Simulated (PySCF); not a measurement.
Gas-phase reaction: 6 H2CSiH2 ⇌ 3 Si2H5 + C3H4 (allene) + C3H5 (allyl)

Method: PySCF energies plus ideal-gas RRHO corrections (1 bar). † marks an energy on the PBE0/def2-TZVP geometry and frequencies; other levels use their own. MP2 and CCSD(T) freeze the core. Open shells (unrestricted): Si2H5 (multiplicity 2), C3H5 (allyl) (multiplicity 2); the rest are closed-shell singlets. H2CSiH2, Si2H5: computed as isolated molecules; such fragments, hydroxides, amides, oligomers or adducts are transient or little studied in the gas. MP2 isn't extrapolated to the basis-set limit. CCSD(T) isn't extrapolated to the basis-set limit. Warning, spin contamination: C3H5 (allyl) (CCSD(T)/def2-SVP†, HF/def2-TZVP†, MP2/def2-SVP†).

MP2/def2-SVP† gives ΔH°(298 K) = -140 kJ.

Question: What do HF/def2-TZVP†, PBE0/def2-TZVP, CCSD(T)/def2-SVP† give?

Answer: HF/def2-TZVP†: -412 kJ; PBE0/def2-TZVP: -216 kJ; CCSD(T)/def2-SVP†: -162 kJ. For scale, ΔH°(298 K) is -140 kJ at this level, -126 kJ at ωB97M-V/def2-TZVP†, and runs from -472 to -76 kJ over the 20 levels computed.
